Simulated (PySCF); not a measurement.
Ge2H5, SMILES [GeH2][GeH3], multiplicity 2. Atoms are numbered in the order given.

```xyz
7

Ge     1.2330     0.0472     0.0000
Ge    -1.1876    -0.0085     0.0000
H      1.8529    -0.6068    -1.2527
H      1.8529    -0.6068     1.2527
H     -1.7148     0.7120     1.2481
H     -1.7148     0.7120    -1.2481
H     -1.7315    -1.4486     0.0000
```
Charge 0, spin multiplicity 2.

Geometry: TPSSh-D3(BJ)/def2-TZVP. The isomer is the one that the SMILES or the coordinates give; other isomers of the formula were not compared.

Method: r2SCAN/def2-TZVPD in PySCF.

Mulliken values depend strongly on the basis, most of all with diffuse functions as here. ESP charges are fitted to the potential on shells at 1.4 to 2.0 van der Waals radii. Atomic charges (e):

```json
[
 {"atom": "Ge1", "meta-Löwdin": "0.04", "Mulliken": "-0.13", "ESP fit": "-0.03", "Mulliken spin": "1.02"},
 {"atom": "Ge2", "meta-Löwdin": "0.13", "Mulliken": "-0.08", "ESP fit": "0.10", "Mulliken spin": "-0.04"},
 {"atom": "H3", "meta-Löwdin": "-0.03", "Mulliken": "0.05", "ESP fit": "0.00", "Mulliken spin": "-0.02"},
 {"atom": "H4", "meta-Löwdin": "-0.03", "Mulliken": "0.05", "ESP fit": "0.00", "Mulliken spin": "-0.02"},
 {"atom": "H5", "meta-Löwdin": "-0.04", "Mulliken": "0.04", "ESP fit": "-0.02", "Mulliken spin": "0.00"},
 {"atom": "H6", "meta-Löwdin": "-0.04", "Mulliken": "0.04", "ESP fit": "-0.02", "Mulliken spin": "0.00"},
 {"atom": "H7", "meta-Löwdin": "-0.04", "Mulliken": "0.03", "ESP fit": "-0.02", "Mulliken spin": "0.05"}
]
```
